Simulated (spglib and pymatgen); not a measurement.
An unreduced description of a crystal follows.

```xyz
12
Lattice="0.2228 1.3004 -4.2960 3.3747 -7.0859 -4.3205 -10.8076 -2.8398 -6.1214" Properties=species:S:1:pos:R:3 pbc="T T T"
Cs    -3.6413    -2.2991    -4.2282
Cs    -9.0835    -3.6280    -7.2634
Sm    -4.6750    -6.5065    -7.9061
Sm     0.8402    -4.4364    -6.9933
Te    -6.0409    -4.2630    -9.6484
Te     0.8158    -7.2017    -5.4811
Te    -2.3131    -4.5335    -7.1863
Te    -6.8142    -7.1790   -12.9218
Te    -3.0864    -7.4495   -10.4597
Te     0.6417    -2.9715    -4.2096
Zn    -1.5767    -5.3649    -9.7504
Zn    -7.5506    -6.3476   -10.3577
```

Problem. Find the space group, the conventional cell and the occupied Wyckoff positions.

Solution. Orthorhombic, point group mmm, Pearson symbol oS24; the primitive cell holds 12 atoms. Sites, in one of the equivalent choices of origin:

Space group Cmcm (No. 63); a = 4.4940 Å, b = 17.3454 Å, c = 11.9224 Å, α = β = γ = 90.00°

```
atom  site  symmetry       x       y       z
----  ----  --------  ------  ------  ------
Cs      4c       m2m  0.0000  0.2529  0.2500
Sm      4a     2/m..  0.0000  0.0000  0.0000
Zn      4c       m2m  0.0000  0.5351  0.2500
Te      8f       m..  0.0000  0.6198  0.0630
Te      4c       m2m  0.0000  0.0606  0.7500
```

The structure is the DFT-relaxed one (GGA, GGA+U or r2SCAN) of Materials Project entry mp-12343. By spglib and pymatgen, symprec 0.01 Å.
